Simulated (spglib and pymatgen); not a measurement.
## Nb3Ru: a form to analyse

```yaml
crystal:
  lattice:
    - [0.00000, 3.23185, 3.23185]
    - [3.23185, 0.00000, 3.23185]
    - [3.23185, 3.23185, 0.00000]
  atoms:
    - { symbol: Nb, position: [0.25000, 0.25000, 0.25000] }
    - { symbol: Nb, position: [0.75000, 0.75000, 0.75000] }
    - { symbol: Nb, position: [0.50000, 0.50000, 0.50000] }
    - { symbol: Ru, position: [0.00000, 0.00000, 0.00000] }
```

### Question
What is the symmetry of this crystal? Give space group, standard cell and sites.

### Answer
Cubic, point group m-3m, Pearson symbol cF16; the primitive cell holds 4 atoms. Sites, in one of the equivalent choices of origin:

Space group Fm-3m (No. 225); a = b = c = 6.4637 Å, α = β = γ = 90.00°

| atom | site | symmetry | x | y | z |
|---|---|---|---|---|---|
| Nb | 8c | -43m | 0.2500 | 0.2500 | 0.2500 |
| Nb | 4b | m-3m | 0.5000 | 0.5000 | 0.5000 |
| Ru | 4a | m-3m | 0.0000 | 0.0000 | 0.0000 |

The structure is the DFT-relaxed one (GGA, GGA+U or r2SCAN) of Materials Project entry mp-977434. Worked out with spglib and pymatgen to 0.01 Å.
